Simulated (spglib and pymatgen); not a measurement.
## Na₃Hg structure problem

Na$_{3}$Hg: hexagonal, a = 6.9287 Å, b = 6.9287 Å, c = 5.4426 Å, α = 90.00°, β = 90.00°, γ = 120.00°.

Question: Compute d for (3 2 -2) and (-2 0 3) and their interplanar angle.

Answer: d(3 2 -2) = 1.228 Å, d(-2 0 3) = 1.552 Å, angle between normals 144.1°; both lie in the zone [6 -5 4].

Question: Give the spacings of the planes (-1 0 2) and (-2 0 3) and the angle between them.

Answer: d(-1 0 2) = 2.478 Å, d(-2 0 3) = 1.552 Å, angle between normals 6.8°; both lie in the zone [0 -1 0].

Question: Give the spacings of the planes (-2 3 2) and (3 -1 0) and the angle between them.

Answer: d(-2 3 2) = 1.742 Å, d(3 -1 0) = 2.268 Å, angle between normals 112.6°; both lie in the zone [2 6 -7].

The structure is the DFT-relaxed one (GGA, GGA+U or r2SCAN) of Materials Project entry mp-1186058. Worked out with spglib and pymatgen to 0.01 Å.
